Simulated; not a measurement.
# Ir(111) / 3 layers Pd(111) / Ir(111): resistance against film thickness

Aim: what a thin film of another metal adds to the resistance, first Ir(111) / 3 layers Pd(111) / Ir(111).

Program: an electronic-structure code. Level of theory: plane-wave DFT, PBE, PAW files; ballistic transport by layer matching (Landauer), zero bias; PAW set soft_1. Results are calculated unless marked as measured.

## (1) The starting structure

The cell holds 12 atoms: 9 Ir and 3 Pd. Its edges and angles: a = 2.715 Å, b = 2.715 Å, c = 26.865 Å, α = 90.0°, β = 90.0°, γ = 120.0°. It derives from Ir and Pd. Regions: lead, 9 atoms (9 Ir); films, 3 atoms (3 Pd). The structure is stacked along c, and the current runs across the ab planes.

## (2) With 3 layers

The film is laid into the lead at the lead's in-plane lattice, and the cell closes on the lead's own image. The mesh across the current, 30×30, is finer than the density's, because channels open and close sharply across the zone. Energies from -1 to 1 eV in steps of 0.036 eV cover the slope of the Fermi function at 300 K, so the program can form a conductance.

input.yaml reads:

```yaml
crystal:
  lattice:
    - [2.7148657757, 0.0, 0.0]
    - [-1.3574328878, 2.3511427296, 0.0]
    - [0.0, 0.0, 26.8654823991]
  atoms:
    - { symbol: Ir, position: [0.0, 0.0, 0.0412551428] }
    - { symbol: Ir, position: [0.3333333333, 0.6666666667, 0.1237654283] }
    - { symbol: Ir, position: [0.6666666667, 0.3333333333, 0.2062757138] }
    - { symbol: Ir, position: [0.0, 0.0, 0.2887859993] }
    - { symbol: Pd, position: [0.3333333333, 0.6666666667, 0.3729423805] }
    - { symbol: Pd, position: [0.6666666667, 0.3333333333, 0.4587448572] }
    - { symbol: Pd, position: [0.0, 0.0, 0.544547334] }
    - { symbol: Ir, position: [0.3333333333, 0.6666666667, 0.6287037151] }
    - { symbol: Ir, position: [0.6666666667, 0.3333333333, 0.7112140007] }
    - { symbol: Ir, position: [0.0, 0.0, 0.7937242862] }
    - { symbol: Ir, position: [0.3333333333, 0.6666666667, 0.8762345717] }
    - { symbol: Ir, position: [0.6666666667, 0.3333333333, 0.9587448572] }
kpoints:
  mp_grid: { grid: [16, 16, 1] }
hamiltonian:
  xc: pbe
  pseudopotentials: { kind: paw, paw: { folder: soft_1 } }
scf:
  occupations: { method: fermi_dirac, width: 0.1 }
output:
  transmission: { leads: [[0, 1]], kmesh: [30, 30], e_range: [-1.0, 1.0], de: 0.036 }
  write_potential: true
  write_density: true
  volumetric_format: npy
  elf: true
```

On the command line:

```bash
$ dft run input.yaml --threads 4 --pin off --max-ram 8192MiB --backend cpu --events-out ev --progress --plain --runs-dir out
```

Numbers of over 12 decimals in the logs are rounded to 6 here.

The program printed:

```text
Engine: dft, x86_64-unknown-linux-gnu
Pseudopotentials: kind: paw
Pseudopotential: Ir, paw, valence charge 17, recommended cutoff 420 eV (normal), soft_1/Ir.paw
Pseudopotential: Pd, paw, valence charge 18, recommended cutoff 420 eV (normal), soft_1/Pd.paw
Functional definition: PBE
  parameter kappa = 0.804
  parameter beta = 0.066725
  exchange = pbe_x(kappa = kappa, mu = beta*pi^2/3)
  correlation = pbe_c(beta = beta)
Crystal: 12 atoms, lattice volume = 171.483 Å³
Basis set: ecut = 420 eV, 3383 PW (Γ)
Bands: 125, of which v1, the nominal top of the filled ones, is band 104 counted from 1 (103 counted from 0)
Symmetry: 12 space group operations
Space group: P-3m1 (ITA 164), of the structure as read, at distance tolerance 5.6e-5 Å
k-points: 30 of 256
Non-local potential: Ir, projectors of the file, l = 0: 3, l = 1: 2, l = 2: 2, l = 3: 1
Non-local potential: Pd, projectors of the file, l = 0: 2, l = 1: 2, l = 2: 2, l = 3: 1
PAW form: soft (Blöchl's): semilocal exchange-correlation on the pseudo side does not see the compensation charge
PAW one-centre angular grid: Ir, 590 points (default); XC on 64 Gauss nodes
PAW one-centre angular grid: Pd, 590 points (default); XC on 64 Gauss nodes
Initial density: superposition of atomic densities (chi_scale 0.1, normalization cell)
Initial wavefunctions: pseudopotential atomic-orbital guess
Functional: x = pbe(κ = 0.804, μ = 0.219515), c = pbe(β = 0.066725)
SCF iter   1: F=—  HF=-128380.431668 eV  |F-HF|=—  |Δ(HF+E_count)|=         —  Δρ=3.59e-1  dr2=5.91e3  ethr=3.10e-3  ⟨swp⟩=5.4  Hψ=12704  notcnv=0  defer=37
preconditioner: auto → Kerker (q_TF=auto, 2.815 Å⁻¹)  [metal: Δε(μ)=0.009 eV  Ē_g=8.012 eV  σ=0.100 eV  W_gap=0.02  n_scr=66 (ndim 8)  ℏωp=29.9 eV  f_vac=0.000  D(μ)=11.91/eV (n_scr^D=144)]
SCF iter   2: F=—  HF=-128356.091002 eV  |F-HF|=—  |Δ(HF+E_count)|=    2.43e1  Δρ=1.46e-1  dr2=1.20e3  ethr=3.10e-3  ⟨swp⟩=2.2  Hψ=7670  notcnv=0  defer=138
SCF iter   3: F=—  HF=-128350.756992 eV  |F-HF|=—  |Δ(HF+E_count)|=    5.33e0  Δρ=3.55e-2  dr2=5.54e0  ethr=3.10e-3  ⟨swp⟩=2.4  Hψ=5786  notcnv=0  defer=144
SCF iter   4: F=—  HF=-128350.391076 eV  |F-HF|=—  |Δ(HF+E_count)|=   3.66e-1  Δρ=3.63e-2  dr2=4.16e1  ethr=2.68e-3  ⟨swp⟩=2.1  Hψ=7454  notcnv=0  defer=157  recentre
SCF iter   5: F=—  HF=-128350.167236 eV  |F-HF|=—  |Δ(HF+E_count)|=   2.24e-1  Δρ=4.48e-3  dr2=1.74e-1  ethr=2.68e-3  ⟨swp⟩=2.0  Hψ=3955  notcnv=0  defer=157
SCF iter   6: F=—  HF=-128350.158779 eV  |F-HF|=—  |Δ(HF+E_count)|=   8.46e-3  Δρ=2.71e-3  dr2=2.72e-2  ethr=8.42e-5  ⟨swp⟩=1.5  Hψ=4130  notcnv=0  defer=158
SCF iter   7: F=—  HF=-128350.156401 eV  |F-HF|=—  |Δ(HF+E_count)|=   2.38e-3  Δρ=6.72e-4  dr2=1.88e-3  ethr=1.32e-5  ⟨swp⟩=1.8  Hψ=3749  notcnv=0  defer=158
SCF iter   8: F=—  HF=-128350.156334 eV  |F-HF|=—  |Δ(HF+E_count)|=   6.78e-5  Δρ=1.97e-4  dr2=8.01e-5  ethr=9.10e-7  ⟨swp⟩=2.3  Hψ=5746  notcnv=0  defer=158
SCF iter   9: F=—  HF=-128350.156335 eV  |F-HF|=—  |Δ(HF+E_count)|=   1.18e-6  Δρ=7.74e-5  dr2=2.72e-5  ethr=3.87e-8  ⟨swp⟩=2.0  Hψ=5916  notcnv=0  defer=158
SCF iter  10: F=—  HF=-128350.156334 eV  |F-HF|=—  |Δ(HF+E_count)|=   7.19e-7  Δρ=1.44e-5  dr2=6.07e-6  ethr=1.31e-8  ⟨swp⟩=1.1  Hψ=3595  notcnv=0  defer=158
SCF iter  11: F=—  HF=-128350.156334 eV  |F-HF|=—  |Δ(HF+E_count)|=   3.68e-8  Δρ=5.78e-6  dr2=2.60e-7  ethr=2.93e-9  ⟨swp⟩=1.0  Hψ=3593  notcnv=0  defer=158
SCF iter  12: F=-128350.156334 eV  HF=-128350.156334 eV  |F-HF|=6.16e-9  |Δ(HF+E_count)|=   9.01e-9  Δρ=9.95e-7  dr2=6.77e-9  ethr=4.83e-11  ⟨swp⟩=9.3  Hψ=10032  notcnv=0
SCF 1 converged in 12 iterations: F = -128350.156334 eV  dr2 = 6.77e-9
  greatest PAW one-centre occupation: 1.000 electrons in one spin orbital (limit 2), on the Ir atom at site 8 (counted from 0), in its partial waves of l = 0
transmission: 458 of 4550 steps passed
transmission: 912 of 4550 steps passed
[...]
transmission: 4550 of 4550 steps passed
SCF converged after 12 iterations
Free energy (F): -128350.156334 eV
Harris-Foulkes:  -128350.156334 eV  (|F-HF|=6.16e-9)
Internal energy: -128349.698623 eV  (E = F + TS)
E sigma→0 (E₀):  -128349.927478 eV
Entropy (-TS):   -0.457711 eV (-38.143 meV/atom)
Fermi energy:    24.233715 eV
--- Per-component energies (eV) ---
  E_band       = -1159.488199
  E_kinetic    = 6209.330902
  E_local      = -15414.132375  (includes V_loc(G=0)·N_el)
  E_nonlocal   = 2820.369302
  E_hartree    = 5934.169078
  E_xc         = -2491.100250
  E_vxc        = -2840.448465  (∫ρ·V_xc dr)
  E_paw        = -94818.258043  (= ΣΔE_a)
  E_vpaw       = -3802.946988  (= ΣTr[D̂ρ^β])
  E_aug_tail   = 0.003833  (compensation charges beyond the density's cutoff)
  E_ewald      = -30590.081069
  E_smearing   = -0.457711  (= −TS)
  E_closure    = -0.000000  (closes the sum)
  Σ components = -128350.156334   (vs F -128350.156334, Δ=0.00e0)
--- Band table (eV; the first three rows and the last of 30) ---
  k-point 0: bands = [... 100 lower, 22.9502, 22.9684, 22.9684, 23.0365, 23.0365, 23.1417, 23.1417, 23.3282, ... 17 higher]
  k-point 1: bands = [... 100 lower, 22.8890, 22.9167, 22.9658, 23.0558, 23.0901, 23.1152, 23.2192, 23.2264, ... 17 higher]
  k-point 2: bands = [... 100 lower, 22.6880, 22.7180, 22.9823, 22.9959, 23.0332, 23.1156, 23.2925, 23.4729, ... 17 higher]
  k-point 29: bands = [... 100 lower, 24.3463, 24.5917, 24.6047, 24.6328, 24.7980, 24.8069, 24.8081, 25.0360, ... 17 higher]
--- Transmission ---
  basis      : 55 plane waves across, 50 finite elements along
  points     : 91, standing for a mesh of 30 x 30
  filling    : by the input's occupations and mesh, since the crystals that have channels conduct as metals do. If one of these is a semiconductor, that mesh has misplaced its level
  energies   : 56 from -1.000000 to 0.980000 eV about the Fermi level, 0.036000 eV apart; the leads are filled to 0.000000 eV, and channels, transmission and decay are at 0.008000 eV
  crystal 0  : Ir1, at the sites [0, 1], period 2.2167 Å, over 19.95 Å; its Hamiltonian steps by up to 4.1 meV
    offset         : up to 0.0000 Å between an atom of the period and one for which it stands
    filled         : 9.4 meV under the level at which it is neutral
    channels       : 1.575556e0 a spin
    conductance    : 1.9278e15 S/m² at 300 K; may be off by some 0.0 % by where its bands' edges are placed, 6.2 % from the k-mesh, 0.1 % from the distance to neutral
    slowest decay  : 0.0540 /Å at (0.3333, 0.3333)
  junction   : crystal 0 to crystal 0, -0.70 to 23.95 Å
    transmission   : 7.023993e-1 a spin
    conductance    : 8.4277e14 S/m² at 300 K (8.0375e14 on every other point, 8.4108e14 on every other energy)
    error estimate : 0.2 % from the energy spacing and 0.0 % from band edges of the leads and from resonances (wavevectors taken as independent; lower de), 4.7 % from the k-mesh, 3.6 % from the steps of its leads' Hamiltonians or their offsets (lay more layers), 1.1 % from the distance to neutral
    resistance     : 6.6783e-4 Ω µm² beyond half of each lead's own
```

Run time: 95 s. Hardware: 4 threads of Intel Xeon Platinum 8488C (Sapphire Rapids), shared host; peak memory 1 GiB.

The column dr2 measures how far the density is from self-consistency, as an energy; F and HF (Harris–Foulkes) agree once it is small.

Numbers from this step:

```yaml
free_energy: -128350.1563 eV
energy_at_zero_smearing: -128349.9275 eV
fermi_energy: 24.23 eV
cell_area: 6.383 Å²
step_of_the_lead_s_potential: 4.1 meV
ballistic_conductance_of_the_lead: 1.93e15 S/m²
estimated_errors_of_the_lead_s_conductance: 0, 6.2, 0.1 % (band edges, k-mesh, distance from neutral)
lead_conductance_per_cell: 1.588 G₀
conductance_of_the_junction: 8.43e14 S/m²
junction_conductance_per_cell: 0.6943 G₀
estimated_errors_of_the_junction_s_conductance: 0.2, 0, 4.7, 3.6, 1.1 % (energy step, band edges, k-mesh, leads' steps, distance from neutral)
area_resistance_that_the_stack_adds_contact_term_taken_off_spin_by_spin: 0.6678 fΩ m²
```

Per spin. The transmission, zone mean by energy, zero at the Fermi level:

```csv
energy (eV),"transmission, zone mean"
-1.000,1.12
-0.928,1.10
-0.856,1.06
-0.784,1.04
-0.712,1.06
-0.676,1.07
-0.604,1.05
-0.532,0.955
-0.460,0.924
-0.388,0.845
-0.316,0.827
-0.244,0.832
-0.172,0.773
-0.100,0.715
-0.028,0.718
0.008,0.702
0.080,0.587
0.152,0.540
0.224,0.512
0.296,0.530
0.368,0.553
0.440,0.553
0.512,0.582
0.548,0.584
0.584,0.580
0.656,0.579
0.692,0.556
0.764,0.535
0.836,0.521
0.908,0.512
0.980,0.526
```

Per spin. The open channels, zone mean, lead by energy, zero at the Fermi level:

```csv
energy (eV),"open channels, zone mean, lead"
-1.000,1.56
-0.892,1.48
-0.820,1.43
-0.712,1.46
-0.640,1.54
-0.532,1.55
-0.424,1.44
-0.352,1.46
-0.244,1.51
-0.136,1.57
-0.064,1.61
0.008,1.58
0.044,1.58
0.116,1.66
0.224,1.64
0.332,1.67
0.404,1.75
0.512,1.86
0.620,2.02
0.692,2.03
0.800,1.94
0.872,1.83
0.980,1.54
```

Transmission over k1 and k2. At 0.0080 eV from the Fermi level.

Ten even steps from '0' (0.00) to '9' (1.29), each cell a mean:
```
334177775577732541054421244321
325056653356671511360000000033
667117776666776127764100000015
777679983222389986777610000004
776678887777778887766750000002
771572877777777778365266310003
772560777776667777734626762005
676570777766777667775265776355
567672877667777776677737677511
225479877767775677667788865113
437139877767774157766778891083
342037987776777557776777897222
311486774777667777776677847684
645567766277766777776677707577
750046763625777766667777706537
740002574264477777777777817507
720000026656688877777778877557
740000002677669888544458997677
651000000266783487554457883387
541000000005511226665445663032
214232102326013615776336778163
441666656766414341667777776514
```
Columns: k1 (b1) from -0.5 to 0.467; rows upwards: k2 (b2) from -0.5 to 0.467.

Open channels over k1 and k2. At 0.0080 eV from the Fermi level.

Ten even steps from '0' (0.00) to '9' (3.47), each cell a mean:
```
555253222222535555222222222225
444255422222554444220122222012
445595357777535955542224224222
224545553333355554522222202222
222445555555555554522222224222
222283555555555555373222223222
222282555555555555546522222012
422282555555555555554462224112
345553555555555555555535555233
544545555555555555555555455255
555395555555555555555555559255
555255455555555555555555555534
444255454555555555555555544554
522253337355555555555555528333
220022222644555555555555528222
222122222256455555555555528222
222252222223555555555555555322
222221222222545555444445554542
422241242224555953466665359554
320032232003333455533333456333
542122222212255544522222245255
554242222224255554342222225255
```
Columns: k1 (b1) from -0.5 to 0.467; rows upwards: k2 (b2) from -0.5 to 0.467.

ELF in the ca plane at fractional y = 0.000, with atoms of Ir and Pd within 0.2 Å of it. It is the smooth field of the valence electrons, not physical close to the nuclei.

Ten even steps from '0' (0.15) to '9' (0.57), each cell a mean:
```
98953333210123332798972211000001111154245123
99743333222233233589852211100011111136664122
44333345333345433345422134410024421013431224
44332476434357632334431146520135641011111236
33333366434356533333321145520125531001211225
77533334322234333467642113210012311025652123
99943333211123333699962211100001111155455123
87952333200123332796982221100001111253135223
```
Columns run along c (16.0 Å, from fractional 0.03 to 0.63 of the cell), rows up along a (2.7 Å). Atoms in or near the plane, at fractional coordinates: Ir at (0.04, 0.00), Ir at (0.29, 0.00), Pd at (0.54, 0.00).

Valence density in the ca plane at fractional y = 0.000, with atoms of Ir and Pd within 0.2 Å of it. It is the smooth field of the valence electrons, not physical close to the nuclei.

Values in units of 1e0 e/Å³, 5 rows by 16 columns, each cell a mean:
```
6.5 0.9 0.4 0.3 0.4 0.4 3.6 4.9 0.4 0.3 0.2 0.3 0.3 5.3 5.4 0.3
1.3 0.4 1.0 0.5 0.9 0.7 0.8 1.0 0.4 0.9 0.3 0.9 0.4 0.8 0.9 0.5
0.5 0.4 1.5 0.6 1.3 0.9 0.4 0.4 0.5 1.4 0.4 1.4 0.5 0.3 0.3 0.7
2.7 0.5 0.7 0.4 0.6 0.5 1.5 2.1 0.4 0.6 0.2 0.6 0.3 1.9 1.9 0.4
8.0 1.1 0.3 0.2 0.3 0.4 4.5 6.1 0.4 0.2 0.1 0.2 0.3 7.2 7.3 0.3
```
Columns run along c (16.0 Å, from fractional 0.03 to 0.63 of the cell), rows up along a (2.7 Å). Atoms in or near the plane, at fractional coordinates: Ir at (0.04, 0.00), Ir at (0.29, 0.00), Pd at (0.54, 0.00).

Electrostatic potential energy in the ca plane at fractional y = 0.000, with atoms of Ir and Pd within 0.2 Å of it. With pseudopotentials it is smooth inside the atoms' cores, unlike the true potential.

Ten even steps from '0' (-49 eV) to '9' (27 eV), each cell a mean:
```
00169999999999998400048999999999999952025999
22489988999988899732379999999999999975357999
77899876799876799977799987799987789998789997
99999855689855689999999976689986679999999986
88999865789865789988899986789987689999899997
44689987899987899854589998899998899986568998
00279999999999998510158999999999999963136999
00159999999999998300038999999999999851015899
```
Columns run along c (16.0 Å, from fractional 0.03 to 0.63 of the cell; values clipped at the 3rd and 97th percentile), rows up along a (2.7 Å). Atoms in or near the plane, at fractional coordinates: Ir at (0.04, 0.00), Ir at (0.29, 0.00), Pd at (0.54, 0.00).

The lead's potential steps by 4.1 meV from period to period, small in itself. The program estimates the junction's conductance to 4.7 % from the k-mesh, 1.1 % from the leads' distance from neutral and 3.6 % from their steps.

By hand: 1/G − 1/G_lead = 1/0.8428 − 1/1.928 = 0.668 fΩ m² with G in 10¹⁵ S/m².

## (3) With 5 layers, film layers 5

The stack now holds 5 film layers; the k-mesh follows the cell, and the energies span -0.27 to 0.27 eV.

System of this step: Ir(111) / 5 layers Pd(111) / Ir(111). The cell holds 15 atoms: 10 Ir and 5 Pd. Cell: a = 2.715 Å, b = 2.715 Å, c = 33.692 Å, α = 90.0°, β = 90.0°, γ = 120.0°. It derives from Ir and Pd. Regions: lead, 10 atoms (10 Ir); films, 5 atoms (5 Pd). The structure is stacked along c, and the current runs across the ab planes.

input.yaml reads:

```yaml
crystal:
  lattice:
    - [2.7148657757, 0.0, 0.0]
    - [-1.3574328878, 2.3511427296, 0.0]
    - [0.0, 0.0, 33.6924108809]
  atoms:
    - { symbol: Ir, position: [0.0, 0.0, 0.0328958149] }
    - { symbol: Ir, position: [0.3333333333, 0.6666666667, 0.0986874447] }
    - { symbol: Ir, position: [0.6666666667, 0.3333333333, 0.1644790745] }
    - { symbol: Ir, position: [0.0, 0.0, 0.2302707043] }
    - { symbol: Pd, position: [0.3333333333, 0.6666666667, 0.2973748894] }
    - { symbol: Pd, position: [0.6666666667, 0.3333333333, 0.3657916298] }
    - { symbol: Pd, position: [0.0, 0.0, 0.4342083702] }
    - { symbol: Pd, position: [0.3333333333, 0.6666666667, 0.5026251106] }
    - { symbol: Pd, position: [0.6666666667, 0.3333333333, 0.571041851] }
    - { symbol: Ir, position: [0.0, 0.0, 0.6381460361] }
    - { symbol: Ir, position: [0.3333333333, 0.6666666667, 0.7039376659] }
    - { symbol: Ir, position: [0.6666666667, 0.3333333333, 0.7697292957] }
    - { symbol: Ir, position: [0.0, 0.0, 0.8355209255] }
    - { symbol: Ir, position: [0.3333333333, 0.6666666667, 0.9013125553] }
    - { symbol: Ir, position: [0.6666666667, 0.3333333333, 0.9671041851] }
kpoints:
  mp_grid: { grid: [16, 16, 1] }
hamiltonian:
  xc: pbe
  pseudopotentials: { kind: paw, paw: { folder: soft_1 } }
scf:
  occupations: { method: fermi_dirac, width: 0.1 }
output:
  transmission:
    leads: [[0, 1]]
    kmesh: [30, 30]
    e_range: [-0.27, 0.27]
    de: 0.036
  write_potential: true
  write_density: true
  volumetric_format: npy
```

The program printed:

```text
[...]
Crystal: 15 atoms, lattice volume = 215.060 Å³
Basis set: ecut = 420 eV, 4247 PW (Γ)
Bands: 156, of which v1, the nominal top of the filled ones, is band 130 counted from 1 (129 counted from 0)
Symmetry: 12 space group operations
[...]
k-points: 30 of 256
[...]
--- Transmission ---
  basis      : 55 plane waves across, 58 finite elements along
  points     : 91, standing for a mesh of 30 x 30
[...]
filled         : 7.2 meV under the level at which it is neutral
    channels       : 1.575556e0 a spin
[...]
slowest decay  : 0.0403 /Å at (0.3333, 0.3333)
  junction   : crystal 0 to crystal 0, -1.52 to 29.96 Å
    transmission   : 6.182723e-1 a spin
[...]
resistance     : 7.8042e-4 Ω µm² beyond half of each lead's own
[key lines of the parts left out:]
SCF converged after 12 iterations
Free energy (F): -154232.831769 eV
Fermi energy:    23.721313 eV
```

The job ended after 69 s (4 threads; peak memory 1.4 GiB; 4 min of CPU time).

Numbers from this step:

```
free energy                                                                : -154232.8318 eV
energy at zero smearing                                                    : -154232.5286 eV
Fermi energy                                                               : 23.72 eV
step of the lead's potential                                               : 1.9 meV
conductance of the junction                                                : 7.70e14 S/m²
junction conductance per cell                                              : 0.6341 G₀
estimated errors of the junction's conductance                             : 0.3, 0, 6.1, 2.9, 0.5 % (energy step, band edges, k-mesh, leads' steps, distance from neutral)
area resistance that the stack adds (contact term taken off, spin by spin) : 0.7804 fΩ m²
```

Per spin. Transmission, zone mean against energy, zero at the Fermi level:

```csv
energy (eV),"transmission, zone mean"
-0.270,0.928
-0.234,0.877
-0.198,0.801
-0.162,0.731
-0.126,0.715
-0.090,0.686
-0.054,0.661
-0.018,0.638
0.018,0.618
0.054,0.624
0.090,0.588
0.126,0.555
0.162,0.473
0.198,0.441
0.234,0.423
0.270,0.429
```

The conductance of the junction is 7.7e14 S/m², 8.7 % under the 8.4e14 S/m² of the last finished run, no more than the error estimates, leads' steps apart, of 4.7 and 6.1 % together.

(Part 1 of 2 ends here.)

[Logs are printed without paths, hosts, clocks, repeated set-up lines and the standing remarks that a program may print on its own settings, such as how far it seeks lower states.]

[Hosts, paths, dates, database ids (printed as entryN), source tags and the programs' standing remarks are cut or masked in the printed files.]
